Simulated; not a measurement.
C₃H₈O, charge -1, doublet, at the geometry of the source list (a state made from the parent by changing its charge; the spin is typed, not shown lowest) (a gas-phase anion, which may not be bound at this level); CCSD(T)/STO-3G.

Here is a job for the program.
Input for the program:
```yaml
crystal:
  periodic: [false, false, false]
  atoms:
    - {symbol: C, position_ang: [-1.07710000, 0.68590000, -0.08530000]}
    - {symbol: C, position_ang: [-0.00730000, -0.39510000, -0.24390000]}
    - {symbol: C, position_ang: [1.37640000, 0.13750000, 0.10950000]}
    - {symbol: O, position_ang: [-0.25900000, -1.49660000, 0.61110000]}
    - {symbol: H, position_ang: [-0.85500000, 1.52940000, -0.73240000]}
    - {symbol: H, position_ang: [-1.10320000, 1.02880000, 0.94600000]}
    - {symbol: H, position_ang: [-2.05950000, 0.29720000, -0.34890000]}
    - {symbol: H, position_ang: [-0.00380000, -0.74310000, -1.29220000]}
    - {symbol: H, position_ang: [1.38300000, 0.47170000, 1.14290000]}
    - {symbol: H, position_ang: [2.11220000, -0.65280000, -0.00230000]}
    - {symbol: H, position_ang: [1.63880000, 0.96700000, -0.54030000]}
    - {symbol: H, position_ang: [-1.14540000, -1.83010000, 0.43590000]}
basis:
  gaussian:
    orbitals: STO-3G
total_charge: -1
magnetization: {spin_polarized: true, initial_magnetization: 1}
correlation: {method: ccsd_t}
```

The log (banner, timings and long lists left out):

```
Functional definition: HF
400 factors; integrals over basis functions are off by at most 3.3e-5 eV
mean field evaluation 1: about -5172.2024 eV, gradient 1.8e1 eV
mean field evaluation 2: about -5172.5848 eV, gradient 1.8e1 eV
mean field evaluation 4: about -5175.2752 eV, gradient 2.4e0 eV
mean field evaluation 8: about -5175.5068 eV, gradient 1.9e-1 eV
mean field evaluation 16: about -5172.2047 eV, gradient 1.8e1 eV
mean field evaluation 32: about -5173.7479 eV, gradient 1.7e-1 eV
mean field -5175.50811178 eV, -190.1964150225 hartree, gradient 3.1e-6 eV, S^2 0.763340; 1 other end points of the search recorded, 0 dependent functions left out
determinant -5175.50811178 eV, -190.1964150225 hartree, with singles and doubles -5182.22753505 eV, -190.4433492732 hartree
determinant -5173.74938023 eV, -190.1317828302 hartree, with singles and doubles -5180.65318926 eV, -190.3854931326 hartree
4 core orbitals not correlated
reference -5175.50811178 eV, -190.1964150225 hartree; 14, 13 occupied and 10, 11 virtual orbitals, 400 factors
second order -4.99643005 eV of doubles, -0.00000000 eV of singles
cycle   1  -6.71949998 eV  change   -7.7e-5 eV  update   2.2e-3
cycle   2  -6.71947188 eV  change    2.8e-5 eV  update   1.8e-3
cycle   3  -6.71946310 eV  change    8.8e-6 eV  update   1.2e-3
cycle   4  -6.71975569 eV  change   -2.9e-4 eV  update   6.3e-4
cycle   5  -6.72038522 eV  change   -6.3e-4 eV  update   3.6e-4
cycle   6  -6.72106157 eV  change   -6.8e-4 eV  update   2.6e-4
cycle   7  -6.72087492 eV  change    1.9e-4 eV  update   1.3e-4
cycle   8  -6.72056276 eV  change    3.1e-4 eV  update   6.6e-5
cycle   9  -6.72052225 eV  change    4.1e-5 eV  update   3.4e-5
cycle  10  -6.72055921 eV  change   -3.7e-5 eV  update   2.4e-5
cycle  11  -6.72058509 eV  change   -2.6e-5 eV  update   1.6e-5
perturbative correction -0.08286584 eV, -0.0030452633 hartree
Total energy: -5182.31156270 eV, -190.4464372324 hartree
```
